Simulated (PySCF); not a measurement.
Gas-phase reaction: 3 VF5 + 2 O3 ⇌ 3 VOF3 + 3 F2O

Computed with PySCF and rigid-rotor harmonic-oscillator thermochemistry at 1 bar. † marks an energy on the PBE0/def2-TZVP geometry and frequencies; other levels use their own. MP2 and CCSD(T) freeze the core. 6-31G* has spherical d functions here. All species are closed-shell singlets. B3LYP is the form with VWN-RPA correlation. MP2 isn't extrapolated to the basis-set limit. CCSD(T) isn't extrapolated to the basis-set limit. Strong static correlation: O3. Warning, large T1 diagnostic: O3, VF5, VOF3 (CCSD(T)/def2-SVP†).

| level | ΔH°(298 K), kJ |
|---|---|
| B3LYP/def2-TZVP† | 496 |
| BLYP/def2-TZVP† | 556 |
| CCSD(T)/def2-SVP† | 333 |
| HF/6-31G* | [?] |
| HF/def2-TZVP† | [?] |
| MP2/def2-SVP† | [?] |
| PBE0/def2-QZVP† | 520 |
| PBE0/def2-TZVP | 494 |
| r2SCAN/def2-TZVP† | [?] |

Q: Some entries are withheld; supply them.

A: 
- HF/6-31G*, ΔH°(298 K), kJ: 255
- HF/def2-TZVP†, ΔH°(298 K), kJ: 290
- MP2/def2-SVP†, ΔH°(298 K), kJ: 276
- r2SCAN/def2-TZVP†, ΔH°(298 K), kJ: 611
